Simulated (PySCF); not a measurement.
Gas-phase reaction: SbF3 + 3 HF → SbH3 + 3 F2

Method: PySCF energies (xtb for GFN2) plus ideal-gas RRHO corrections (1 bar). † marks an energy on the PBE0/def2-TZVP geometry and frequencies; other levels use their own. MP2 freezes the core. All species are closed-shell singlets. B3LYP is the form with VWN-RPA correlation. Sb: scalar-relativistic def2 core potential, no spin-orbit coupling. MP2 isn't extrapolated to the basis-set limit; its ΔH°(298 K) is 1730.8 kJ in def2-SVP and 1851.8 kJ in def2-TZVPP. The harmonic model lacks anharmonicity and excited electronic states, which grow with temperature; levels with a mode under 35 cm⁻¹ are left out.

ΔH° and ΔS° at 298 K: B3LYP/def2-TZVP† 1720 kJ, 15 J/K; GFN2-xTB 1404 kJ, 2 J/K; M06-2X/def2-TZVP† 1829 kJ, 15 J/K; MP2/def2-TZVPP† 1852 kJ, 15 J/K; PBE/def2-SVP 1526 kJ, 13 J/K; PBE0/def2-QZVP† 1769 kJ, 15 J/K.

With the heat capacities included, give log10 K (1 bar) at 600, 1000, 1400, 1600, 2000 K from B3LYP/def2-TZVP†, GFN2-xTB, M06-2X/def2-TZVP†, MP2/def2-TZVPP†, PBE/def2-SVP, PBE0/def2-QZVP†.


```tsv
T (K)	B3LYP/def2-TZVP†	GFN2-xTB	M06-2X/def2-TZVP†	MP2/def2-TZVPP†	PBE/def2-SVP	PBE0/def2-QZVP†
600	-149.2	-122.2	-158.7	-160.6	-132.3	-153.4
1000	-89.5	-73.5	-95.2	-96.3	-79.4	-92.0
1400	-63.8	-52.5	-67.9	-68.8	-56.6	-65.7
1600	-55.8	-46.0	-59.4	-60.1	-49.5	-57.4
2000	-44.6	-36.8	-47.4	-48.0	-39.5	-45.9
```
